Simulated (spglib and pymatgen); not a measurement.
V3Co: cubic, a = 4.6205 Å, b = 4.6205 Å, c = 4.6205 Å, α = 90.00°, β = 90.00°, γ = 90.00°.

Question: Give the spacings of the planes (112) and (103) and the angle between them.

Answer: d(112) = 1.886 Å, d(103) = 1.461 Å, angle between normals 25.4°; both lie in the zone [3 -1 -1].

Question: Compute d for (313) and (123) and their interplanar angle.

Answer: d(313) = 1.060 Å, d(123) = 1.235 Å, angle between normals 30.9°; both lie in the zone [-3 -6 5].

Question: Compute d for (-1 1 0) and (-1 0 1) and their interplanar angle.

Answer: d(-1 1 0) = 3.267 Å, d(-1 0 1) = 3.267 Å, angle between normals 60.0°; both lie in the zone [111].

Coordinates from mp-1585 of the Materials Project (computed, not measured). By spglib and pymatgen, symprec 0.01 Å.
